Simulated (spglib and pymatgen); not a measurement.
Simulated powder pattern, Co Kα, λ = 1.79026 Å (kinematic, ideal powder, no thermal factors, no anomalous dispersion; the 14 strongest lines at most, above 1 %, up to 2θ = 90°):

```csv
2θ (°),I/Imax (%)
28.70,12
39.94,100
50.84,45
56.06,11
59.43,1.7
64.19,2.7
66.53,23
79.06,25
81.95,1.4
86.16,1.3
88.30,22
```

Question: To which candidate does the pattern belong?
A. La(NiGe)2, I4/mmm (No. 139), a = b = 4.1843 Å, c = 9.8816 Å, α = β = γ = 90.00°
B. CeNiGe, Pnma (No. 62), a = 7.2341 Å, b = 4.3173 Å, c = 7.1504 Å, α = β = γ = 90.00°
C. LaNiGe3, I4mm (No. 107), a = b = 4.4021 Å, c = 9.6821 Å, α = β = γ = 90.00°
D. CeNiGe, P6₃/mmc (No. 194), a = b = 4.1706 Å, c = 7.6188 Å, α = β = 90.00°, γ = 120.00°

Answer: D, CeNiGe, P6₃/mmc (No. 194), a = b = 4.1706 Å, c = 7.6188 Å, α = β = 90.00°, γ = 120.00°

Other candidates: CeNiGe, DFT-relaxed, Materials Project mp-20616; LaNiGe3, DFT-relaxed, Materials Project mp-1207245; La(NiGe)2, DFT-relaxed, Materials Project mp-19979.

Coordinates from mp-1076951 of the Materials Project (computed, not measured). (spglib and pymatgen; tolerance 0.01 Å.)
